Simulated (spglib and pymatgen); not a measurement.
Space group P-3 (No. 147); a = b = 9.8862 Å, c = 3.8973 Å, α = β = 90.00°, γ = 120.00°

```json
[
 {"atom": "Ho", "site": "2d", "symmetry": "3..", "x": "0.3333", "y": "0.6667", "z": "0.2480"},
 {"atom": "As", "site": "1b", "symmetry": "-3..", "x": "0.0000", "y": "0.0000", "z": "0.5000"},
 {"atom": "As", "site": "6g", "symmetry": "1", "x": "0.4059", "y": "0.1182", "z": "0.2492"},
 {"atom": "Rh", "site": "6g", "symmetry": "1", "x": "0.6187", "y": "0.0673", "z": "0.2508"},
 {"atom": "Rh", "site": "6g", "symmetry": "1", "x": "0.1142", "y": "0.2638", "z": "0.2457"}
]
```

All Ho atoms are moved by 0.15 Å along [001], the rest is kept.

Give the symmetry of the changed crystal and its independent sites.

Trigonal, point group 3 (order 3, from 6), Pearson symbol hP21. (No energy is implied.) Sites in one of the equivalent settings:

Space group P3 (No. 143); a = b = 9.8862 Å, c = 3.8973 Å, α = β = 90.00°, γ = 120.00°

```json
[
 {"atom": "Ho", "site": "1b", "symmetry": "3..", "x": "0.3333", "y": "0.6667", "z": "0.2865"},
 {"atom": "Ho", "site": "1c", "symmetry": "3..", "x": "0.6667", "y": "0.3333", "z": "0.7905"},
 {"atom": "As", "site": "1a", "symmetry": "3..", "x": "0.0000", "y": "0.0000", "z": "0.5000"},
 {"atom": "As", "site": "3d", "symmetry": "1", "x": "0.4059", "y": "0.1182", "z": "0.2492"},
 {"atom": "As", "site": "3d", "symmetry": "1", "x": "0.2877", "y": "0.4059", "z": "0.7508"},
 {"atom": "Rh", "site": "3d", "symmetry": "1", "x": "0.6187", "y": "0.0673", "z": "0.2508"},
 {"atom": "Rh", "site": "3d", "symmetry": "1", "x": "0.0673", "y": "0.4487", "z": "0.7492"},
 {"atom": "Rh", "site": "3d", "symmetry": "1", "x": "0.1142", "y": "0.2638", "z": "0.2457"},
 {"atom": "Rh", "site": "3d", "symmetry": "1", "x": "0.2638", "y": "0.1496", "z": "0.7543"}
]
```

Structure: Materials Project mp-1224190, relaxed with DFT. Worked out with spglib and pymatgen to 0.01 Å.
